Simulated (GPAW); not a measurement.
## The basis that the transmission of 1,4-dicyanobenzene between two Ni chains needs

How well does 1,4-dicyanobenzene between two Ni chains conduct at low bias, and how far do basis and functional move the answer?

Calculated with GPAW 26.7.0; GPAW LCAO, PAW setups; Landauer transmission from Green's functions with principal layers (ASE), zero bias.

### Step 1. The structure

The cell holds 28 atoms: 14 Ni, 2 N, 8 C and 4 H. Cell: a = 10.818 Å, b = 9.000 Å, c = 39.854 Å, α = 90.0°, β = 90.0°, γ = 90.0°. Regions: left lead, 7 atoms (7 Ni); channel, 14 atoms (2 N, 8 C and 4 H); right lead, 7 atoms (7 Ni). Vacuum lies along a and b. The structure is stacked along c, and the current runs across the ab planes.

### Step 2. Double-zeta polarised basis

The script solves lead and junction separately, takes H and S in the orbital basis, and joins semi-infinite leads through their self-energies; the dzp basis is the working standard.

Input file run.py:

```python
import json
import numpy as np
from ase import Atoms
from ase.transport.calculators import TransportCalculator
from gpaw import GPAW, FermiDirac
from gpaw.lcao.tools import get_lcao_hamiltonian
from scipy.linalg import eigh

# The junction with lead layers at both ends, along the third cell vector
device = Atoms(
    ['Ni', 'Ni', 'Ni', 'Ni', 'Ni', 'Ni', 'Ni', 'N', 'C', 'C', 'H', 'H', 'C', 'C', 'C', 'C', 'H', 'H', 'C', 'C', 'N', 'Ni', 'Ni', 'Ni', 'Ni', 'Ni', 'Ni', 'Ni'],
    positions=[
        [5.40906, 4.50000, 1.08000],
        [5.40906, 4.50000, 3.24000],
        [5.40906, 4.50000, 5.40000],
        [5.40906, 4.50000, 7.56000],
        [5.40906, 4.50000, 9.72000],
        [5.40906, 4.50000, 11.88000],
        [5.40906, 4.50000, 14.04000],
        [5.40906, 4.50000, 15.93000],
        [5.40906, 4.50001, 17.09031],
        [5.40906, 4.50001, 18.52448],
        [7.56811, 4.50006, 18.69281],
        [3.25000, 4.49996, 18.69281],
        [4.19894, 4.49999, 19.22750],
        [6.61917, 4.50002, 19.22750],
        [4.19894, 4.50001, 20.62640],
        [6.61917, 4.49998, 20.62640],
        [3.25000, 4.50004, 21.16109],
        [7.56811, 4.49995, 21.16110],
        [5.40906, 4.49999, 21.32942],
        [5.40906, 4.49999, 22.76358],
        [5.40906, 4.50000, 23.92390],
        [5.40906, 4.50000, 25.81390],
        [5.40906, 4.50000, 27.97390],
        [5.40906, 4.50000, 30.13390],
        [5.40906, 4.50000, 32.29390],
        [5.40906, 4.50000, 34.45390],
        [5.40906, 4.50000, 36.61390],
        [5.40906, 4.50000, 38.77390]],
    cell=[[10.81811, 0.0, 0.0], [0.0, 9.0, 0.0], [0.0, 0.0, 39.8539]],
    pbc=True,
    magmoms=[1.0, 1.0, 1.0, 1.0, 1.0, 1.0, 1.0, 0.0, 0.0, 0.0, 0.0, 0.0, 0.0, 0.0, 0.0, 0.0, 0.0, 0.0, 0.0, 0.0, 0.0, 1.0, 1.0, 1.0, 1.0, 1.0, 1.0, 1.0])

# One principal layer of the lead: the first 5 atoms of the device
lead = Atoms(
    ['Ni', 'Ni', 'Ni', 'Ni', 'Ni'],
    positions=[
        [5.40906, 4.50000, 1.08000],
        [5.40906, 4.50000, 3.24000],
        [5.40906, 4.50000, 5.40000],
        [5.40906, 4.50000, 7.56000],
        [5.40906, 4.50000, 9.72000]],
    cell=[[10.81811, 0.0, 0.0], [0.0, 9.0, 0.0], [0.0, 0.0, 10.8]],
    pbc=True,
    magmoms=[1.0, 1.0, 1.0, 1.0, 1.0])

settings = dict(mode='lcao', basis='dzp', xc='PBE', h=0.18,
                occupations=FermiDirac(0.1), maxiter=250,
                mixer=dict(beta=0.05, nmaxold=8, weight=100.0),
                convergence=dict(density=0.0001))
energies = np.arange(-2, 2 + 1e-9, 0.05)
eta = 0.0001
n1, n2 = 1, 1
# k and -k transmit alike, so half of the mesh across the current serves
mesh = [(i, j) for i in range(n1) for j in range(n2) if (i, j) <= (-i % n1, -j % n2)]
weights = np.array([1 if (i, j) == (-i % n1, -j % n2) else 2 for i, j in mesh]) / (n1 * n2)

# [... helper functions left out ...]
fermi_lead = ground_state(lead, (1, 1, 11), 'lead.txt')
fermi_device = ground_state(device, (1, 1, 2), 'device.txt')
# [... loop over the mesh left out, but for ...]
        # Shift the lead onto the potential of the device's first layer
        shift = ((H[:, 0, 0] - H0[:, 0, 0]) / S0[0, 0]).real.mean()
# [...]
kT = 8.617333e-5 * 500
bias = [0.1, 0.2, 0.5, 1.0, 1.5, 2.0]
# [... integrals and printing left out ...]
```

Command:

```console
$ OMP_NUM_THREADS=1 OPENBLAS_NUM_THREADS=1 python run.py
```

The program printed:

```text
basis functions: device 528, principal layer 135
Fermi level: lead -3.6401 eV, device -3.2284 eV; lead shifted by -0.0073 eV
largest coupling past the next layer 1.00e-05 eV, largest misfit of the first layer 0.149 eV
  E-E_F (eV)   T up        T down      [channel counts left out]
    -2.000    2.4792e-02  1.4086e-07
    -1.950    2.6529e-02  1.3478e-07
    -1.900    2.8552e-02  5.2415e-05
    -1.850    3.1137e-02  8.3887e-03
    -1.800    3.4497e-02  9.0005e-03
    -1.750    3.8774e-02  1.0781e-02
    -1.700    4.4003e-02  1.2760e-02
    -1.650    5.0109e-02  1.3692e-02
    -1.600    5.6899e-02  1.3946e-02
    -1.550    6.4131e-02  1.4513e-02
    -1.500    7.1647e-02  1.6116e-02
    -1.450    7.9521e-02  1.9315e-02
    -1.400    8.8163e-02  2.4747e-02
    -1.350    9.8358e-02  3.3156e-02
    -1.300    1.1124e-01  4.5011e-02
    -1.250    1.2821e-01  6.0049e-02
[...]
1.650    8.3342e-06  8.3217e-06
     1.700    9.2351e-06  9.4167e-06
     1.750    1.0240e-05  1.0650e-05
     1.800    1.1361e-05  1.2037e-05
     1.850    1.2614e-05  1.3592e-05
     1.900    1.4503e-05  1.5332e-05
     1.950    1.9184e-01  1.7282e-05
     2.000    7.6879e-01  2.0089e-05
conductance at 500 K: 0.31408 G0 a cell; thermopower -11.65 uV/K
current from the zero-bias T(E) at 0.1 V: 2.4342 uA
current from the zero-bias T(E) at 0.2 V: 4.8724 uA
current from the zero-bias T(E) at 0.5 V: 12.239 uA
current from the zero-bias T(E) at 1.0 V: 24.692 uA
current from the zero-bias T(E) at 1.5 V: 33.433 uA
current from the zero-bias T(E) at 2.0 V: 37.224 uA
```

The job ended after 15 min (1 thread of Arm Neoverse V1, shared host; peak memory 2.8 GiB).

Numbers from this step:

| Quantity | Value |
| --- | --- |
| conductance | 0.3141 G₀ |
| largest coupling past the next principal layer | 1.00e-5 eV |
| largest misfit of the first principal layer | 0.1491 eV |
| shift that aligns the lead | -0.007280 eV |
| basis functions of the junction | 528 |
| basis functions of a principal layer | 135 |
| transmission at the Fermi level, spin up | 3.81e-7 |
| transmission at the Fermi level, spin down | 0.6268 |

Each spin. The transmission, zone mean by energy, zero at the Fermi level:

```
energy (eV)  T, spin up  T, spin down
     -2.000      0.0248        1.4e-7
     -1.800      0.0345       0.00900
     -1.600      0.0569        0.0139
     -1.400      0.0882        0.0247
     -1.200       0.151        0.0767
     -1.000       0.273         0.128
     -0.950       0.275         0.139
     -0.800       0.167         0.187
     -0.600      2.3e-8         0.294
     -0.400      1.1e-7         0.415
     -0.200      2.3e-7         0.517
      0.000      3.8e-7         0.627
      0.200      5.8e-7         0.753
      0.400      8.4e-7         0.882
      0.600      1.2e-6         0.986
      0.800      1.7e-6        1.2e-6
      1.000      2.4e-6        1.8e-6
      1.200      3.4e-6        2.8e-6
      1.400      5.0e-6        4.5e-6
      1.600      7.5e-6        7.4e-6
      1.800      1.1e-5        1.2e-5
      2.000       0.769        2.0e-5
```

Not self-consistent under bias; the bias window is split evenly. Table of current through one cell, from the zero-bias transmission by bias:

```
bias (V)  current through one cell, from the zero-bias transmission (μA)
   0.100                                                            2.43
   0.200                                                            4.87
   0.500                                                            12.2
   1.000                                                            24.7
   1.500                                                            33.4
   2.000                                                            37.2
```

The transmission of the three most open eigenchannels by energy, zero at the Fermi level:

```
energy (eV)  channel 1 up  channel 2 up  channel 3 up  channel 1 down  channel 2 down  channel 3 down
    -2.0000        0.0247        1.1e-4        5.5e-7          1.4e-7               0               0
    -1.7500        0.0386        1.9e-4        4.9e-7          0.0107          8.0e-5          1.1e-7
    -1.5000        0.0713        3.5e-4        6.1e-7          0.0160          1.0e-4          8.9e-8
    -1.2500         0.127        7.5e-4        1.2e-6          0.0597          3.2e-4          2.6e-7
    -1.0000         0.270       0.00262        2.9e-6           0.127          5.9e-4          4.4e-7
    -0.7500         0.133       0.00105        6.8e-8           0.209          7.9e-4          5.9e-7
    -0.5000        6.4e-8       2.3e-12             0           0.355         0.00108          5.8e-7
    -0.2500        1.9e-7       1.3e-12             0           0.491         0.00114          4.7e-7
     0.0000        3.8e-7       1.1e-12             0           0.626         0.00105          6.1e-7
     0.2500        6.4e-7       1.0e-12             0           0.783         0.00102          8.7e-7
     0.5000        9.9e-7             0             0           0.951          6.4e-4          5.2e-7
     0.7500        1.5e-6             0             0          1.1e-6         3.2e-10         2.1e-11
     1.0000        2.4e-6             0             0          1.8e-6         1.9e-11               0
     1.2500        3.8e-6       1.0e-12             0          3.1e-6         1.9e-11               0
     1.5000        6.2e-6       1.1e-12             0          5.7e-6         2.0e-11               0
     1.7500        1.0e-5       1.2e-12             0          1.1e-5         2.1e-11               0
     2.0000         0.478         0.291        1.7e-5          1.9e-5          6.5e-7         6.6e-10
```

Site moment by element, in μB:

```
element  atoms   mean  spread (r.m.s.)  least  largest
     Ni     14   1.15             0.10   0.91     1.21
      N      2  -0.01             0.00  -0.01    -0.01
      C      8  -0.01             0.00  -0.01     0.00
      H      4   0.00             0.00   0.00     0.00
```

The atoms farthest from the mean of their element:

```
atom        x, y, z (Å)  site moment (μB)
Ni22  5.41, 4.50, 25.81              0.91
 Ni7  5.41, 4.50, 14.04              0.91
 Ni6  5.41, 4.50, 11.88              1.21
Ni23  5.41, 4.50, 27.97              1.21
 Ni3   5.41, 4.50, 5.40              1.20
Ni26  5.41, 4.50, 34.45              1.20
Ni28  5.41, 4.50, 38.77              1.20
 Ni1   5.41, 4.50, 1.08              1.20
```

Couplings past the next layer reach 1.0e-5 eV, small enough to drop; the matrix elements of the cell's first layer differ from the bulk lead's by up to 0.15 eV. That layer keeps its own values in the calculation, and only beyond it is the lead taken as perfect. The Fermi levels of lead and junction count from different zeros of potential, one for each periodic cell; with both set to zero, the small remaining shift is what aligns them. By hand: G = 0.3141 × 77.48 μS = 24.3 μS, a resistance of 41.1 kΩ; at 0.1 V a linear junction would pass 2.43 μA, and the integral over the bias window gives 2.43 μA.

### Step 3. GPAW, szp: basis = "szp(dzp)"

One radial function a shell plus polarisation makes the matrices smaller; the question is what that costs.

run.py: that of step 2 with these lines changed.

```diff
@@ -57,3 +57,3 @@
 
-settings = dict(mode='lcao', basis='dzp', xc='PBE', h=0.18,
+settings = dict(mode='lcao', basis='szp(dzp)', xc='PBE', h=0.18,
                 occupations=FermiDirac(0.1), maxiter=250,
```

The program printed:

```text
basis functions: device 316, principal layer 75
Fermi level: lead -3.2793 eV, device -3.2844 eV; lead shifted by -0.0232 eV
largest coupling past the next layer 1.01e-05 eV, largest misfit of the first layer 0.538 eV
  E-E_F (eV)   T up        T down      [channel counts left out]
    -2.000    3.8696e-02  1.1226e-08
    -1.950    4.3284e-02  1.0042e-08
    -1.900    4.8680e-02  8.9556e-09
    -1.850    5.4324e-02  1.1000e-07
    -1.800    5.9446e-02  1.2937e-02
    -1.750    6.3473e-02  1.0268e-02
    -1.700    6.6433e-02  8.2309e-03
    -1.650    6.9039e-02  9.9286e-03
    -1.600    7.2421e-02  1.4560e-02
    -1.550    7.7827e-02  2.1956e-02
    -1.500    8.6434e-02  3.0945e-02
    -1.450    9.9162e-02  4.0161e-02
    -1.400    1.1615e-01  4.9785e-02
    -1.350    1.3572e-01  6.1319e-02
    -1.300    1.5354e-01  7.6221e-02
    -1.250    1.6390e-01  9.4802e-02
[...]
1.650    2.7534e-01  2.9659e-01
     1.700    3.4935e-01  3.7593e-01
     1.750    4.1909e-01  4.5726e-01
     1.800    4.8472e-01  5.4103e-01
     1.850    5.4922e-01  6.2708e-01
     1.900    6.1482e-01  7.1469e-01
     1.950    6.8211e-01  8.0221e-01
     2.000    7.5078e-01  8.8702e-01
conductance at 500 K: 0.46602 G0 a cell; thermopower -6.165 uV/K
current from the zero-bias T(E) at 0.1 V: 3.6093 uA
current from the zero-bias T(E) at 0.2 V: 7.2082 uA
current from the zero-bias T(E) at 0.5 V: 17.713 uA
current from the zero-bias T(E) at 1.0 V: 32.827 uA
current from the zero-bias T(E) at 1.5 V: 40.259 uA
current from the zero-bias T(E) at 2.0 V: 43.74 uA
```

The job ended after 26 min (1 thread; peak memory 2.7 GiB).

This step gave:

* conductance: 0.4660 G₀
* largest coupling past the next principal layer: 1.01e-5 eV
* largest misfit of the first principal layer: 0.5379 eV
* shift that aligns the lead: -0.02318 eV
* basis functions of the junction: 316
* basis functions of a principal layer: 75
* transmission at the Fermi level, spin up: 7.65e-8
* transmission at the Fermi level, spin down: 0.9327

Each spin. Transmission, zone mean against energy, zero at the Fermi level:

```
energy (eV)  T, spin up  T, spin down
      -2.00      0.0387        1.1e-8
      -1.90      0.0487        9.0e-9
      -1.80      0.0594        0.0129
      -1.70      0.0664       0.00823
      -1.55      0.0778        0.0220
      -1.45      0.0992        0.0402
      -1.35       0.136        0.0613
      -1.25       0.164        0.0948
      -1.15       0.156         0.136
      -1.05       0.139         0.169
      -0.90       0.123         0.235
      -0.80      0.0318         0.321
      -0.70      5.8e-4         0.423
      -0.60      3.2e-8         0.501
      -0.50      3.9e-8         0.559
      -0.40      4.5e-8         0.635
      -0.25      5.6e-8         0.786
      -0.15      6.4e-8         0.858
      -0.05      7.2e-8         0.907
       0.00      7.6e-8         0.933
       0.05      8.1e-8         0.962
       0.15      9.1e-8         0.998
       0.25      1.0e-7         0.964
       0.40      1.2e-7         0.935
       0.50      1.3e-7         0.856
       0.60      1.5e-7         0.251
       0.70      1.7e-7        2.2e-7
       0.80      1.9e-7        1.9e-7
       0.90      2.2e-7        2.1e-7
       1.05      2.7e-7        2.4e-7
       1.15      3.0e-7        2.6e-7
       1.25      3.5e-7        2.9e-7
       1.35      4.1e-7        3.2e-7
       1.45      0.0488        3.7e-7
       1.55       0.140         0.106
       1.70       0.349         0.376
       1.80       0.485         0.541
       1.90       0.615         0.715
       2.00       0.751         0.887
```

Not self-consistent under bias; the bias window is split evenly. Current through one cell, from the zero-bias transmission against bias:

```
bias (V)  current through one cell, from the zero-bias transmission (μA)
   0.100                                                            3.61
   0.200                                                            7.21
   0.500                                                            17.7
   1.000                                                            32.8
   1.500                                                            40.3
   2.000                                                            43.7
```

Transmission of the three most open eigenchannels against energy, zero at the Fermi level:

```
energy (eV)  channel 1 up  channel 2 up  channel 3 up  channel 1 down  channel 2 down  channel 3 down
      -2.00        0.0385        1.8e-4        2.2e-7          1.1e-8               0               0
      -1.85        0.0541        2.7e-4        1.3e-7          1.0e-7          8.0e-9          1.9e-9
      -1.70        0.0661        3.3e-4        1.5e-7         0.00813          1.0e-4          5.6e-9
      -1.50        0.0860        3.9e-4        1.8e-7          0.0307          2.6e-4          3.6e-8
      -1.35         0.135        6.9e-4        2.3e-7          0.0609          4.0e-4          5.1e-8
      -1.20         0.162       0.00135        4.2e-7           0.115          5.8e-4          7.8e-8
      -1.05         0.137       0.00133        4.7e-7           0.168          6.6e-4          1.1e-7
      -0.90         0.122        1.0e-3        1.6e-7           0.235          7.3e-4          1.2e-7
      -0.70        5.8e-4        3.4e-6        2.4e-8           0.422          9.9e-4          1.3e-7
      -0.55        3.5e-8             0             0           0.529         0.00104          1.2e-7
      -0.40        4.5e-8             0             0           0.634         0.00100          1.1e-7
      -0.25        5.6e-8             0             0           0.785         0.00103          1.0e-7
      -0.10        6.8e-8             0             0           0.882          9.8e-4          1.0e-7
       0.00        7.6e-8             0             0           0.932          8.9e-4          9.6e-8
       0.10        8.6e-8             0             0           0.987          8.5e-4          1.6e-7
       0.25        1.0e-7             0             0           0.963          9.8e-4          8.6e-8
       0.40        1.2e-7             0             0           0.934          9.9e-4          9.3e-8
       0.55        1.4e-7             0             0           0.616          2.9e-4          1.4e-7
       0.70        1.7e-7             0             0          1.7e-7          4.7e-8         6.9e-11
       0.90        2.2e-7             0             0          2.1e-7         3.5e-12               0
       1.05        2.7e-7             0             0          2.4e-7               0               0
       1.20        3.3e-7             0             0          2.7e-7               0               0
       1.35        4.1e-7       4.8e-10       3.4e-11          3.2e-7         5.9e-12         2.8e-12
       1.50        0.0524        0.0377        5.1e-7          4.5e-7          3.9e-7         8.3e-10
       1.70         0.202         0.147        7.1e-7           0.194           0.182          5.3e-7
       1.85         0.320         0.229        9.1e-7           0.404           0.223          6.9e-7
       2.00         0.540         0.211        1.2e-6           0.672           0.215          9.1e-7
```

Site moment by element, in μB:

```
element  atoms   mean  spread (r.m.s.)  least  largest
     Ni     14   1.29             0.07   1.12     1.34
      N      2  -0.02             0.00  -0.02    -0.02
      C      8  -0.01             0.00  -0.01    -0.01
      H      4   0.00             0.00   0.00     0.00
```

The atoms farthest from the mean of their element:

```
atom        x, y, z (Å)  site moment (μB)
Ni22  5.41, 4.50, 25.81              1.12
 Ni7  5.41, 4.50, 14.04              1.12
Ni23  5.41, 4.50, 27.97              1.34
 Ni6  5.41, 4.50, 11.88              1.34
Ni24  5.41, 4.50, 30.13              1.33
 Ni5   5.41, 4.50, 9.72              1.33
 Ni2   5.41, 4.50, 3.24              1.32
Ni27  5.41, 4.50, 36.61              1.32
```

The conductance, 0.466 G₀, lies 48 % above that of the dzp run. The first layer now differs from the lead by 0.54 eV after a shift of -0.023 eV, a far poorer match of lead and junction than at the start, whatever the conductance shows.

[end of part 1 of 3]

[Logs are printed without paths, hosts, clocks, repeated set-up lines and the standing remarks that a program may print on its own settings, such as how far it seeks lower states.]

[Hosts, paths, dates, database ids (printed as entryN), source tags and the programs' standing remarks are cut or masked in the printed files.]
